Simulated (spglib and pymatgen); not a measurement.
# SrEuNbCrO₆: one structure

Given:

```
SrEuNbCrO6
1.0
    0.00000     4.00807     4.00807
    4.00807     0.00000     4.00807
    4.00807     4.00807     0.00000
Sr Eu Nb Cr O
1 1 1 1 6
Cartesian
  6.01211   6.01211   6.01211
  2.00404   2.00404   2.00404
  4.00807   4.00807   4.00807
  0.00000   0.00000   0.00000
  1.99490   4.00807   4.00807
  4.00807   4.00807   6.02125
  6.02125   4.00807   4.00807
  4.00807   4.00807   1.99490
  4.00807   1.99490   4.00807
  4.00807   6.02125   4.00807
```

Question: Reduce this cell to its standard setting and name the space group.

Answer: Cubic, point group -43m, Pearson symbol cF40; the primitive cell holds 10 atoms. Sites, in one of the equivalent choices of origin:

Space group F-43m (No. 216); a = 8.0161 Å, b = 8.0161 Å, c = 8.0161 Å, α = 90.00°, β = 90.00°, γ = 90.00°

| atom | site | symmetry | x | y | z |
|---|---|---|---|---|---|
| Sr | 4c | -43m | 0.2500 | 0.2500 | 0.2500 |
| Eu | 4d | -43m | 0.7500 | 0.7500 | 0.7500 |
| Nb | 4b | -43m | 0.5000 | 0.5000 | 0.5000 |
| Cr | 4a | -43m | 0.0000 | 0.0000 | 0.0000 |
| O | 24f | 2.mm | 0.0000 | 0.0000 | 0.2489 |

The structure is the DFT-relaxed one (GGA, GGA+U or r2SCAN) of Materials Project entry mp-1518389. (spglib and pymatgen; tolerance 0.01 Å.)
